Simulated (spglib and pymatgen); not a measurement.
# TbMgIn: a form to analyse

A powder of TbMgIn is hexagonal.

Simulated powder pattern, Cu Kα1, λ = 1.54056 Å (kinematic, ideal powder, no thermal factors, no anomalous dispersion; the 18 strongest lines at most, above 1 %, up to 2θ = 90°):

```json
[
 {"2θ (°)": "13.59", "I/Imax (%)": "11"},
 {"2θ (°)": "18.98", "I/Imax (%)": "13"},
 {"2θ (°)": "23.65", "I/Imax (%)": "19"},
 {"2θ (°)": "27.37", "I/Imax (%)": "25"},
 {"2θ (°)": "30.50", "I/Imax (%)": "54"},
 {"2θ (°)": "33.52", "I/Imax (%)": "100"},
 {"2θ (°)": "36.48", "I/Imax (%)": "16"},
 {"2θ (°)": "38.51", "I/Imax (%)": "24"},
 {"2θ (°)": "41.43", "I/Imax (%)": "15"},
 {"2θ (°)": "41.57", "I/Imax (%)": "13"},
 {"2θ (°)": "47.89", "I/Imax (%)": "11"},
 {"2θ (°)": "48.38", "I/Imax (%)": "12"},
 {"2θ (°)": "50.50", "I/Imax (%)": "14"},
 {"2θ (°)": "54.42", "I/Imax (%)": "18"},
 {"2θ (°)": "63.47", "I/Imax (%)": "11"},
 {"2θ (°)": "65.25", "I/Imax (%)": "13"},
 {"2θ (°)": "65.55", "I/Imax (%)": "13"},
 {"2θ (°)": "66.50", "I/Imax (%)": "13"}
]
```

Problem. Index the lines and give the lattice centring and cell parameters.

Solution. Centring P, a = 7.5186 Å, b = 7.5186 Å, c = 4.6719 Å, α = 90.00°, β = 90.00°, γ = 120.00°. Lines: 13.59° (1 0 -1 0), 18.98° (0001), 23.65° (1 1 -2 0), 27.37° (2 0 -2 0), 30.50° (1 1 -2 1), 33.52° (2 0 -2 1), 36.48° (2 1 -3 0), 38.51° (0002), 41.43° (2 1 -3 1), 41.57° (3 0 -3 0), 47.89° (2 0 -2 2), 48.38° (2 2 -4 0), 50.50° (3 1 -4 0), 54.42° (3 1 -4 1), 63.47° (2 2 -4 2), 65.25° (3 1 -4 2), 65.55° (3 2 -5 1), 66.50° (2 0 -2 3). The structure behind the pattern has space group P-62m (No. 189); the lines alone need not fix it.

The structure is the DFT-relaxed one (GGA, GGA+U or r2SCAN) of Materials Project entry mp-1205951. Worked out with spglib and pymatgen to 0.01 Å.
